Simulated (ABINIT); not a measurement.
ABINIT 10.0.3, DFT, PBE, plane waves, JTH v2.0 PBE PAW: BaZrO3, atoms displaced (from the phase in space group 221, mp-3834) (O3ZrBa), 5 atoms. Basis and mesh were picked for this test and aren't claimed converged.

| Item | Value |
|---|---|
| cell | 4.21, 4.21, 4.21 Å; 90, 90, 90° |
| distance to the nearest atom | 2.06 to 2.92 Å |
| task | scf |
| ecut | 17.5 Ha |
| nband | 24 |
| k mesh (ngkpt) | 4×4×4 |
| shiftk | 0×0×0 |
| nstep | 100 |
| tolvrs | 1e-09 |
| occopt | 1 |
| diemac | 12 |
| prtwf | 0 |
| prtden | 0 |
| paral_kgb | 1 |
| ranks over k-points and spins (np_spkpt) | 2 |
| ranks over bands (npband) | 1 |
| ranks over FFT planes (npfft) | 1 |
| bands a rank in one block (bandpp) | 24 |
| wfoptalg | 114 |
| nline | 4 (default) |
| iscf | 17 (default) |
| npulayit | 7 (default) |
| diemix | 0.7 (default) |
| dielng | 1.07748 (default) |
| kptopt | 1 (default) |
| k-points after symmetry | 36 |
| bands | 24 |
| symmetry operations | 1 |

```xyz
5
Lattice="4.2124 0.0000 0.0000 0.0000 4.2124 0.0000 0.0000 0.0000 4.2124" Properties=species:S:1:pos:R:3 pbc="T T T"
O      2.0683     0.0486     2.0871
O      0.0140     2.1160     2.1133
O      2.1427     2.0946     0.0062
Zr     2.0981     2.1125     2.0974
Ba     4.1919     0.0058     0.0479
```

Differences are taken against the run with pawecutdg = 52.5 Ha; no run here is proven converged. Single runs; times are not shown.

Settings tried, all else as in the reference:
- pawecutdg = 17.5 Ha
- pawecutdg = 26.25 Ha
- pawecutdg = 35 Ha

### Question
Sort the settings: which keep to the reference within 1.0 meV/atom in energy, 10 meV/Å in forces (largest component), 0.050 GPa in pressure, and which don't?

### Answer
Within it: pawecutdg = 26.25 Ha; pawecutdg = 35 Ha. Outside: pawecutdg = 17.5 Ha.

```csv
setting,SCF iterations,energy against the reference,difference in forces (largest component),difference in pressure
the reference,12,—,—,—
pawecutdg = 26.25 Ha,11,−0.14 meV/atom,5.3 meV/Å,under 0.001 GPa
pawecutdg = 35 Ha,11,−0.026 meV/atom,6.0 meV/Å,0.0039 GPa
pawecutdg = 17.5 Ha,11,−0.67 meV/atom,20 meV/Å,0.074 GPa
```

Total energies are compared here; differences between like cells depend less on the fine grid. The tolerance is a choice made for this comparison.
